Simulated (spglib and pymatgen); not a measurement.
## Hf$_{4}$CuP structure problem

An unreduced description of a crystal follows.

```xyz
12
Lattice="2.1132 -0.3713 -4.7538 2.6952 8.7739 -5.2094 6.5882 4.0283 -3.1082" Properties=species:S:1:pos:R:3 pbc="T T T"
Cu     8.9896    11.1545   -11.2601
Cu     7.9330    11.3401    -8.8832
Hf     4.0416     7.9885    -6.0597
Hf     2.6502     3.6034    -3.4746
Hf     3.5977     1.7038    -5.7661
Hf     5.1290     4.8160    -5.3285
Hf     4.9891     6.0890    -8.3512
Hf     7.7539     4.5656    -7.0032
Hf     6.4736     9.1552    -7.9308
Hf     9.0984     8.9047    -9.6055
P      6.5854     6.9532    -6.2785
P      7.6420     6.7675    -8.6554
```

### Question
What is the symmetry of this crystal? Give space group, standard cell and sites.

### Answer
Tetragonal, point group 4/mmm, Pearson symbol tP12; the primitive cell holds 12 atoms. Sites, in one of the equivalent choices of origin:

Space group P4/mcc (No. 124); a = b = 6.4877 Å, c = 5.2155 Å, α = β = γ = 90.00°

| atom | site | symmetry | x | y | z |
|---|---|---|---|---|---|
| Hf | 8m | m.. | 0.1589 | 0.3463 | 0.0000 |
| Cu | 2a | 422 | 0.0000 | 0.0000 | 0.2500 |
| P | 2c | 422 | 0.5000 | 0.5000 | 0.2500 |

The structure is the DFT-relaxed one (GGA, GGA+U or r2SCAN) of Materials Project entry mp-1103352. (spglib and pymatgen; tolerance 0.01 Å.)
